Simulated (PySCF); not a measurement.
Gas-phase reaction: 2 Se(CH3)2 → CSe2 + 3 CH4

Energies from PySCF, thermal terms from the rigid-rotor harmonic-oscillator model, ideal gas at 1 bar. † marks an energy on the PBE0/def2-TZVP geometry and frequencies; other levels use their own. CCSD(T) freezes the core. 6-31G* has spherical d functions here. All species are closed-shell singlets. B3LYP is the form with VWN-RPA correlation. Se: all electrons, no relativistic terms. CCSD(T) isn't extrapolated to the basis-set limit; its ΔH°(298 K) is -25.6 kJ in def2-SVP and 15.3 kJ in def2-TZVPP. The harmonic model lacks anharmonicity and excited electronic states, which grow with temperature; levels with a mode under 35 cm⁻¹ are left out. Internal rotation in Se(CH3)2 is treated as a harmonic vibration of one conformer, which makes the entropy rough.

ΔH° and ΔS° at 298 K: B3LYP/6-31G* -19 kJ, 219 J/K; B3LYP/def2-TZVP† -24 kJ, 221 J/K; CCSD(T)/def2-SVP† -26 kJ, 221 J/K.

With the heat capacities included, give log10 K (1 bar) at 1000, 1400, 1600, 1800, 2000 K from B3LYP/6-31G*, B3LYP/def2-TZVP†, CCSD(T)/def2-SVP†.


| T (K) | B3LYP/6-31G* | B3LYP/def2-TZVP† | CCSD(T)/def2-SVP† |
|---|---|---|---|
| 1000 | 12.1 | 12.4 | 12.5 |
| 1400 | 11.5 | 11.8 | 11.9 |
| 1600 | 11.3 | 11.5 | 11.6 |
| 1800 | 11.1 | 11.3 | 11.4 |
| 2000 | 10.9 | 11.1 | 11.2 |
